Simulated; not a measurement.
We look at the energy of one form of YWN3 over another. The value is E(A) − E(B), in meV per atom.

A: YWN3 (cubic perovskite, Pm-3m), 5 atoms in the cell; this is a structure built by hand that this text hasn't matched to a measured one; metallic (partly filled levels) with PBE; spin state with PBE: run without spin, k-point mesh 8×8×8 on the run's own vectors.
```
CELL_PARAMETERS angstrom
      3.95784     0.00000     0.00000
      0.00000     3.95784     0.00000
      0.00000     0.00000     3.95784
ATOMIC_POSITIONS crystal
  Y  0.00000 0.00000 0.00000
  W  0.50000 0.50000 0.50000
  N  0.50000 0.50000 0.00000
  N  0.50000 0.00000 0.50000
  N  0.00000 0.50000 0.50000
```

B: YWN3 (R3c), 10 atoms in the cell; this is a cell whose start was taken from, or built on, an entry of a structure database, and that this text hasn't matched to a measured one; spin state with PBE: run without spin, k-point mesh 8×8×8 on the run's own vectors.
```yaml
crystal:
  lattice:
    - [-2.78357, 4.82128, 0.00000]
    - [-5.56713, 0.00000, 0.00000]
    - [-2.78357, 1.60709, 4.62102]
  atoms:
    - { symbol: Y, position: [0.73194, 0.73194, 0.80419] }
    - { symbol: Y, position: [0.23194, 0.23194, 0.30419] }
    - { symbol: W, position: [0.49244, 0.49244, 0.52267] }
    - { symbol: W, position: [0.99244, 0.99244, 0.02267] }
    - { symbol: N, position: [0.67908, 0.84674, 0.20606] }
    - { symbol: N, position: [0.84674, 0.26811, 0.20606] }
    - { symbol: N, position: [0.26811, 0.67908, 0.20606] }
    - { symbol: N, position: [0.34674, 0.17908, 0.70606] }
    - { symbol: N, position: [0.76811, 0.34674, 0.70606] }
    - { symbol: N, position: [0.17908, 0.76811, 0.70606] }
```

All numbers come from an electronic-structure code, plane waves with PAW, the program's default PAW set, cutoff 420 eV. The structures are at rest with PBE; other levels are single points on them. Neutral cells; Fermi-Dirac smearing of at most 0.05 eV in the solids, energies taken to zero width. The lattices are those relaxed with PBE, so at other levels the solids can be strained, which adds to the spread. The PAW files were made for PBE and serve at the other functionals too. Space groups of crystals are read within 0.01 Å. Nuclei at rest; no vibrational terms. No structure search was made; lower ones may exist. Spin-orbit coupling is left out. No Hubbard U is applied. No phonons were computed, so the higher form may be unstable once its symmetry is let go.

Task: Predict the value from LDA.

Result: 199 meV/atom for A less B, so YWN3 (R3c) (B) lies lower.

Task: List the value at the remaining levels and say how far they part.

Result: 
```csv
Method,value (meV/atom),less LDA
PBEsol,192,-7
```

The levels shown span 7 meV/atom, from PBEsol (192) to LDA (199).
